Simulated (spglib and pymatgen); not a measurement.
## NaNdTiO4 in P4/nmm

Space group P4/nmm, origin choice 1 (No. 129); a = b = 3.7592 Å, c = 13.0986 Å, α = β = γ = 90.00°

```json
[
 {"atom": "Na", "site": "2c", "symmetry": "4mm", "x": "0.0000", "y": "0.5000", "z": "0.4165"},
 {"atom": "Nd", "site": "2c", "symmetry": "4mm", "x": "0.0000", "y": "0.5000", "z": "0.1081"},
 {"atom": "Ti", "site": "2c", "symmetry": "4mm", "x": "0.5000", "y": "0.0000", "z": "0.2711"},
 {"atom": "O", "site": "2c", "symmetry": "4mm", "x": "0.5000", "y": "0.0000", "z": "0.0695"},
 {"atom": "O", "site": "2c", "symmetry": "4mm", "x": "0.5000", "y": "0.0000", "z": "0.4059"},
 {"atom": "O", "site": "4f", "symmetry": "2mm.", "x": "0.0000", "y": "0.0000", "z": "0.2339"}
]
```

Task: Expand the sites to the full conventional cell.

Result: 14 atoms, in fractional coordinates:

```
atom       x       y       z
----  ------  ------  ------
Na    0.0000  0.5000  0.4165
Na    0.5000  0.0000  0.5835
Nd    0.0000  0.5000  0.1081
Nd    0.5000  0.0000  0.8919
Ti    0.0000  0.5000  0.7289
Ti    0.5000  0.0000  0.2711
O     0.0000  0.5000  0.9305
O     0.5000  0.0000  0.0695
O     0.0000  0.5000  0.5941
O     0.5000  0.0000  0.4059
O     0.0000  0.0000  0.2339
O     0.0000  0.0000  0.7661
O     0.5000  0.5000  0.2339
O     0.5000  0.5000  0.7661
```

The structure is the DFT-relaxed one (GGA, GGA+U or r2SCAN) of Materials Project entry mp-20980. (spglib and pymatgen; tolerance 0.01 Å.)
